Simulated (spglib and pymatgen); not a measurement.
Simulated powder pattern, Co Kα, λ = 1.79026 Å (kinematic, ideal powder, no thermal factors, no anomalous dispersion; the 14 strongest lines at most, above 1 %, up to 2θ = 90°):

```tsv
2θ (°)	I/Imax (%)
17.35	26
24.82	79
30.80	82
32.68	100
33.24	61
34.33	54
39.95	28
45.94	28
46.78	22
51.24	37
55.96	37
59.04	25
67.63	22
69.88	21
```

Task: Pick the candidate that matches the pattern.
A. Li2TeO3, C2/m (No. 12), a = 5.0925 Å, b = 9.4450 Å, c = 13.0460 Å, α = γ = 90.00°, β = 94.68°
B. NdTe2Se, Cmcm (No. 63), a = 4.3048 Å, b = 25.9296 Å, c = 4.3004 Å, α = β = γ = 90.00°
C. Te2O3F2, P-1 (No. 2), a = 5.1456 Å, b = 6.2506 Å, c = 6.8833 Å, α = 98.53°, β = 110.23°, γ = 92.68°
D. TeSeO4, Ima2 (No. 46), a = 6.7424 Å, b = 12.5179 Å, c = 4.4176 Å, α = β = γ = 90.00°

Result: D, TeSeO4, Ima2 (No. 46), a = 6.7424 Å, b = 12.5179 Å, c = 4.4176 Å, α = β = γ = 90.00°

Other candidates: Li2TeO3, DFT-relaxed, Materials Project mp-559554; Te2O3F2, DFT-relaxed, Materials Project mp-29185; NdTe2Se, DFT-relaxed, Materials Project mp-4437.

Structure: Materials Project mp-1539101, relaxed with DFT. By spglib and pymatgen, symprec 0.01 Å.
